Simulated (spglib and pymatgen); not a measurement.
## MnGePd in P-62m

Space group P-62m (No. 189); a = 6.677 Å, b = 6.677 Å, c = 3.567 Å, α = 90.00°, β = 90.00°, γ = 120.00°

```
atom  site  symmetry       x       y       z
----  ----  --------  ------  ------  ------
Mn      3g       m2m  0.4033  0.4033  0.5000
Ge      1b      -62m  0.0000  0.0000  0.5000
Ge      2c      -6..  0.3333  0.6667  0.0000
Pd      3f       m2m  0.0000  0.2649  0.0000
```

Q: How many optical modes are there at Γ, of which symmetry, and which show in IR and Raman spectra?

A: Point group -6m2, 9 atoms in the primitive cell, 27 modes. Γ = 2A1' + 2A2' + 7E' + A1'' + 4A2'' + 2E''. Acoustic: E' + A2''. IR active: 6E' + 3A2''. Raman active: 2A1' + 6E' + 2E''. Silent: 2A2' + A1''. (Labels as in phonopy's character tables, standard setting.)

Structure: Materials Project mp-610972, relaxed with DFT. Worked out with spglib and pymatgen to 0.01 Å.
